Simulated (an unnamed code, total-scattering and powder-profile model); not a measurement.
## What differs between two samples of Zn₃InN?

Space group Pm-3m (no. 221), a = 4.2217 Å.

```
site  atom    x    y    z
  1a    In    0    0    0
  3c    Zn    0  1/2  1/2
  1b     N  1/2  1/2  1/2
```

The structure is made up (other elements in a known structure type) and was relaxed with DFT (PBEsol) in that symmetry; it need not be stable.

Simulated profile: kinematic lines, pseudo-Voigt shape with a Gaussian part from the instrument and a Lorentzian part 0.9λ/(D cos θ) + 4ε tan θ from the sample; no absorption or asymmetry.

Set-up: Cu Kα1+Kα2 X-rays, λ = 1.5406 Å (Kα1); 5° to 90° in steps of 0.013°; instrument width H² = U tan²θ + V tan θ + W with U = 0.0174, V = -0.00291, W = 0.0111 deg²; strongest peak 10000 counts, Poisson noise, background 0.5 % of it at low angle.

Reference scan (large, strain-free, randomly oriented crystallites), peaks as picked:

```
2θ (°)  height  FWHM (°)
21.044     3.6     0.122
29.914    10.2     0.148
36.853   100.0     0.161
42.811    52.0     0.178
48.176     1.3     0.216
53.091     2.7     0.151
62.141    26.3     0.135
62.309    12.7     0.070
66.377     0.6     0.167
70.472     1.0     0.121
74.482    22.0     0.144
74.691    11.4     0.088
78.412     7.1     0.147
78.644     3.3     0.110
86.120     1.0     0.149
```

Second sample, same set-up:

| 2θ (°) | height | FWHM (°) |
| --- | --- | --- |
| 21.055 | 3.2 | 0.620 |
| 29.914 | 10.0 | 0.623 |
| 36.877 | 100.0 | 0.676 |
| 42.826 | 53.6 | 0.683 |
| 48.149 | 1.8 | 0.600 |
| 53.138 | 2.8 | 0.777 |
| 62.199 | 26.3 | 0.824 |
| 70.650 | 1.3 | 0.664 |
| 74.555 | 22.5 | 0.916 |
| 78.500 | 7.1 | 0.846 |
| 86.143 | 1.0 | 0.946 |

Picked widths are read at half the prominence, so those of peaks with close neighbours or at the end of the range are artefacts.

With this source every line has a Kα2 partner of half the height 0.285° tan θ higher; where the pair is resolved both are picked and the widths read narrow. Widths of the Kα1 components of isolated lines, as a doublet fit would give them without noise (reference, second sample): 100 0.106° and 0.601°, 110 0.107° and 0.629°, 111 0.110° and 0.654°, 200 0.112° and 0.678°, 211 0.118° and 0.727°, 220 0.125° and 0.778°, 311 0.138° and 0.863°, 222 0.142° and 0.894°.

Q: Name the cause of the difference and estimate its size.

The peaks are wider. Take the Kα1 widths H, against H₀ of the reference:

| hkl | 2θ (°) | H (°) | H₀ (°) | β cos θ (10⁻³) | 4 sin θ |
| --- | --- | --- | --- | --- | --- |
| 100 | 21.03 | 0.601 | 0.106 | 9.990 | 0.730 |
| 110 | 29.91 | 0.629 | 0.107 | 10.291 | 1.032 |
| 111 | 36.85 | 0.654 | 0.110 | 10.524 | 1.264 |
| 200 | 42.81 | 0.678 | 0.112 | 10.719 | 1.460 |
| 211 | 53.10 | 0.727 | 0.118 | 11.047 | 1.788 |
| 220 | 62.14 | 0.778 | 0.125 | 11.325 | 2.064 |
| 311 | 74.48 | 0.863 | 0.138 | 11.680 | 2.421 |
| 222 | 78.41 | 0.894 | 0.142 | 11.788 | 2.528 |

With β = H − H₀²/H in radians, a Williamson–Hall line β cos θ = 0.9λ/D + 4ε sin θ has intercept 9.259×10⁻³ and slope 1.000×10⁻³, so D ≈ 15 nm and ε ≈ 0.0010.

The simulation used crystallites of 15 nm and microstrain 0.001.

Cost of the run (unnamed code, cell relaxation, PBEsol, Zn3InN, 5 atoms, k-mesh 7×7×7, cutoff 420 eV): 4.1 s of wall time on 4 threads of AMD EPYC 9R14 (Zen 4), shared host.

[Logs are printed without paths, hosts, clocks, repeated set-up lines and the standing remarks that a program may print on its own settings, such as how far it seeks lower states.]

[A formula made up here can match a known compound.]
